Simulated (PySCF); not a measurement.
A structure optimised at TPSSh-D3(BJ)/def2-SVP, used in a PySCF frequency run:

```xyz
9

F      1.8264     0.9008    -1.0094
C      1.7415    -0.3223    -0.4537
C      0.6117    -0.7430     0.1166
Si    -0.9328     0.2991     0.1993
F     -2.0715    -0.6069     0.9398
H      2.6847    -0.8697    -0.5431
H      0.6245    -1.7499     0.5466
H     -1.4341     0.6523    -1.1514
H     -0.7290     1.5271     1.0066
```
Charge 0, spin multiplicity 1.

Problem. Write its SMILES and formula.

Solution. F/C=C\[SiH2]F, C2H4F2Si

Problem. What are its rotational constants (standard atomic weights)?

Solution. 12.253, 1.9105, 1.6858 GHz
